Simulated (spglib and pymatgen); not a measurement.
Space group Pnma (No. 62); a = 12.0305 Å, b = 3.9996 Å, c = 17.0612 Å, α = 90.00°, β = 90.00°, γ = 90.00°

```tsv
atom	site	symmetry	x	y	z
La	4c	.m.	0.0331	0.2500	0.3270
La	4c	.m.	0.3736	0.2500	0.4026
Cu	4c	.m.	0.4082	0.2500	0.0021
Bi	4c	.m.	0.1999	0.7500	0.1368
S	4c	.m.	0.0108	0.2500	0.7981
S	4c	.m.	0.0861	0.2500	0.5727
S	4c	.m.	0.1061	0.2500	0.0312
S	4c	.m.	0.2639	0.2500	0.2339
S	4c	.m.	0.1909	0.7500	0.3892
```

**Question.** List all atoms of the conventional cell.

**Answer.** 36 atoms, in fractional coordinates:

```json
[
 {"atom": "La", "x": "0.0331", "y": "0.2500", "z": "0.3270"},
 {"atom": "La", "x": "0.4669", "y": "0.7500", "z": "0.8270"},
 {"atom": "La", "x": "0.5331", "y": "0.2500", "z": "0.1730"},
 {"atom": "La", "x": "0.9669", "y": "0.7500", "z": "0.6730"},
 {"atom": "La", "x": "0.1264", "y": "0.7500", "z": "0.9026"},
 {"atom": "La", "x": "0.3736", "y": "0.2500", "z": "0.4026"},
 {"atom": "La", "x": "0.6264", "y": "0.7500", "z": "0.5974"},
 {"atom": "La", "x": "0.8736", "y": "0.2500", "z": "0.0974"},
 {"atom": "Cu", "x": "0.0918", "y": "0.7500", "z": "0.5021"},
 {"atom": "Cu", "x": "0.4082", "y": "0.2500", "z": "0.0021"},
 {"atom": "Cu", "x": "0.5918", "y": "0.7500", "z": "0.9979"},
 {"atom": "Cu", "x": "0.9082", "y": "0.2500", "z": "0.4979"},
 {"atom": "Bi", "x": "0.1999", "y": "0.7500", "z": "0.1368"},
 {"atom": "Bi", "x": "0.3001", "y": "0.2500", "z": "0.6368"},
 {"atom": "Bi", "x": "0.6999", "y": "0.7500", "z": "0.3632"},
 {"atom": "Bi", "x": "0.8001", "y": "0.2500", "z": "0.8632"},
 {"atom": "S", "x": "0.0108", "y": "0.2500", "z": "0.7981"},
 {"atom": "S", "x": "0.4892", "y": "0.7500", "z": "0.2981"},
 {"atom": "S", "x": "0.5108", "y": "0.2500", "z": "0.7019"},
 {"atom": "S", "x": "0.9892", "y": "0.7500", "z": "0.2019"},
 {"atom": "S", "x": "0.0861", "y": "0.2500", "z": "0.5727"},
 {"atom": "S", "x": "0.4139", "y": "0.7500", "z": "0.0727"},
 {"atom": "S", "x": "0.5861", "y": "0.2500", "z": "0.9273"},
 {"atom": "S", "x": "0.9139", "y": "0.7500", "z": "0.4273"},
 {"atom": "S", "x": "0.1061", "y": "0.2500", "z": "0.0312"},
 {"atom": "S", "x": "0.3939", "y": "0.7500", "z": "0.5312"},
 {"atom": "S", "x": "0.6061", "y": "0.2500", "z": "0.4688"},
 {"atom": "S", "x": "0.8939", "y": "0.7500", "z": "0.9688"},
 {"atom": "S", "x": "0.2361", "y": "0.7500", "z": "0.7339"},
 {"atom": "S", "x": "0.2639", "y": "0.2500", "z": "0.2339"},
 {"atom": "S", "x": "0.7361", "y": "0.7500", "z": "0.7661"},
 {"atom": "S", "x": "0.7639", "y": "0.2500", "z": "0.2661"},
 {"atom": "S", "x": "0.1909", "y": "0.7500", "z": "0.3892"},
 {"atom": "S", "x": "0.3091", "y": "0.2500", "z": "0.8892"},
 {"atom": "S", "x": "0.6909", "y": "0.7500", "z": "0.1108"},
 {"atom": "S", "x": "0.8091", "y": "0.2500", "z": "0.6108"}
]
```

Coordinates from mp-1195675 of the Materials Project (computed, not measured). (spglib and pymatgen; tolerance 0.01 Å.)
